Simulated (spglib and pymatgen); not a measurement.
**Lu$_{4}$CoB$_{13}$ in P4/mnc**

```cif
data_B26Co2Lu8
_chemical_formula_sum 'Lu8 Co2 B26'
_space_group_name_H-M_alt 'P4/mnc'
_space_group_IT_number 128
_space_group_name_Hall '-P 4 2n'
_cell_length_a 7.20318
_cell_length_b 7.20318
_cell_length_c 6.74949
_cell_angle_alpha 90.000
_cell_angle_beta 90.000
_cell_angle_gamma 90.000
loop_
_atom_site_label
_atom_site_type_symbol
_atom_site_symmetry_multiplicity
_atom_site_Wyckoff_symbol
_atom_site_fract_x
_atom_site_fract_y
_atom_site_fract_z
_atom_site_occupancy
Lu1 Lu 8 h 0.18513 0.31838 0.00000 1
Co1 Co 2 a 0.00000 0.00000 0.00000 1
B1 B 16 i 0.17121 0.03895 0.25447 1
B2 B 8 g 0.41005 0.08995 0.25000 1
B3 B 2 b 0.00000 0.00000 0.50000 1
```

Task: How many optical modes are there at Γ, of which symmetry, and which show in IR and Raman spectra?

Result: Point group 4/mmm, 36 atoms in the primitive cell, 108 modes. Γ = 6A1g + 7A2g + 7B1g + 6B2g + 11Eg + 7A1u + 8A2u + 6B1u + 5B2u + 17Eu. Acoustic: A2u + Eu. IR active: 7A2u + 16Eu. Raman active: 6A1g + 7B1g + 6B2g + 11Eg. Silent: 7A2g + 7A1u + 6B1u + 5B2u. (Labels as in phonopy's character tables, standard setting.)

The structure is the DFT-relaxed one (GGA, GGA+U or r2SCAN) of Materials Project entry mp-20518. By spglib and pymatgen, symprec 0.01 Å.
